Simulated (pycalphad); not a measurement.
**Effect of Al content in Sn-Al**

All values are pycalphad results on the COST 507 light-alloy database (1999) (1 atm), not direct measurements. The database dates from 1999; later assessments differ in places, in temperatures and in the compounds included. Phase fractions are per mole of atoms.

| alloy | liquidus (K) | first solid | solidus (K) | phases at 340 K |
|---|---|---|---|---|
| Sn-0.9164Al (wt.%) | 561 | fcc | 502 | bct (Sn) 0.96, fcc 0.04 |
| Sn-1.234Al (wt.%) | … | fcc | 502 | … |
| Sn-1.889Al (wt.%) | 629 | fcc | 502 | bct (Sn) 0.92, fcc 0.08 |

**Question.** Fill in the missing entries.

**Answer.** 
- Sn-1.234Al (wt.%), liquidus (K): 588
- Sn-1.234Al (wt.%), phases at 340 K: bct (Sn) 0.95, fcc 0.05
